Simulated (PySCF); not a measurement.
Gas-phase reaction: In(CH3)2NH2 + 3 C3H4 (propyne) ⇌ InH3 + 2 C5H8 (cyclic) + HNC

Energies from PySCF, thermal terms from the rigid-rotor harmonic-oscillator model, ideal gas at 1 bar. † marks an energy on the PBE0/def2-TZVP geometry and frequencies; other levels use their own. All species are closed-shell singlets. In: scalar-relativistic def2 core potential, no spin-orbit coupling. In(CH3)2NH2, InH3: computed as isolated molecules; such fragments, hydroxides, amides, oligomers or adducts are transient or little studied in the gas.

```csv
level,"ΔH°(298 K), kJ"
BLYP/def2-TZVP†,-96
HF/def2-TZVP†,-188
M06-2X/def2-TZVP†,-136
PBE/def2-SVP,[?]
PBE/def2-TZVP†,[?]
PBE0/def2-SVP†,-259
PBE0/def2-TZVP,[?]
LDA/def2-TZVP†,-233
ωB97M-V/def2-TZVP†,[?]
ωB97X-V/def2-TZVP†,-209
```

Q: Complete the blanks.

A: 
- PBE/def2-SVP, ΔH°(298 K), kJ: -228
- PBE/def2-TZVP†, ΔH°(298 K), kJ: -164
- PBE0/def2-TZVP, ΔH°(298 K), kJ: -199
- ωB97M-V/def2-TZVP†, ΔH°(298 K), kJ: -187
